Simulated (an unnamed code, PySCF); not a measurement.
C3H6BCl. Atoms are numbered in the order given.

```xyz
11

B     -0.4243     0.4258     0.6824
C      0.2730    -0.8293     0.0532
C     -0.6272    -1.6403    -0.8404
C     -0.4010    -1.8889    -2.1316
H      0.5523    -1.4363     0.9420
H      1.2193    -0.5663    -0.4456
H     -1.5449    -2.0272    -0.3780
H      0.4986    -1.5189    -2.6367
H     -1.1061    -2.4725    -2.7312
Cl     0.5077     1.8585     1.0818
H     -1.5981     0.4495     0.9606
```

Geometry optimised at ωB97X-D3(BJ)/def2-SVP. One conformer was computed; it need not be the lowest.

Vertical ionisation energy (IE) and electron affinity (EA) in eV. Rows of orbital energies are one-electron estimates. Where ΔSCF, EOM or ADC give a negative EA the extra electron is unbound and the value depends on the basis.

```csv
level,IE,EA
"−ε(HOMO), −ε(LUMO), B3LYP/def2-TZVP (PySCF)",7.17,1.54
"−ε(HOMO), −ε(LUMO), PBE/def2-TZVP (PySCF)",[?],[?]
"ΔSCF, PBE0/def2-SVPD (unnamed code), final states of multiplicity 2 and 2",9.49,-0.37
"ΔSCF, PBE/def2-SVPD (unnamed code), final states of multiplicity 2 and 2",9.22,-0.32
```

Q: Complete the blanks. (Estimate from the structure and the level; the computed values follow.)

A: 
- −ε(HOMO), −ε(LUMO), PBE/def2-TZVP (PySCF), IE: 6.26
- −ε(HOMO), −ε(LUMO), PBE/def2-TZVP (PySCF), EA: 2.34

Q: What vertical singlet–triplet gap does ΔSCF give with PBE0/def2-SVPD (unnamed code) and with PBE/def2-SVPD (unnamed code)? (An estimate is asked for; the answer gives what the named calculation found.)

A: 4.22 and 4.15 eV (triplet above singlet where positive).
